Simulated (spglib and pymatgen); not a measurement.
Space group P-62m (No. 189); a = b = 6.9564 Å, c = 3.3075 Å, α = β = 90.00°, γ = 120.00°

| atom | site | symmetry | x | y | z |
|---|---|---|---|---|---|
| Zr | 3g | m2m | 0.4026 | 0.4026 | 0.5000 |
| Ga | 3f | m2m | 0.0000 | 0.2634 | 0.0000 |
| Co | 2c | -6.. | 0.3333 | 0.6667 | 0.0000 |
| Co | 1b | -62m | 0.0000 | 0.0000 | 0.5000 |

The cell is strained by +2 % along [010]; perpendicular directions and fractional coordinates are kept.

Task: Which space group has the crystal after this change?

Result: Orthorhombic, point group mm2 (order 4, from 12), Pearson symbol oS18. Sites in one of the equivalent settings:

Space group Amm2 (No. 38); a = 3.308 Å, b = 12.049 Å, c = 7.095 Å, α = 90.00°, β = 90.00°, γ = 90.00°

```csv
atom,site,symmetry,x,y,z
Zr,4e,m..,0.5000,0.2987,0.2987
Zr,2b,mm2,0.5000,0.5000,0.9026
Ga,4d,m..,0.0000,0.1317,0.1317
Ga,2a,mm2,0.0000,0.0000,0.7366
Co,4d,m..,0.0000,0.3333,0.0000
Co,2b,mm2,0.5000,0.5000,0.5000
```

Structure: Materials Project mp-1079246, relaxed with DFT. Analysis: spglib and pymatgen, 0.01 Å.
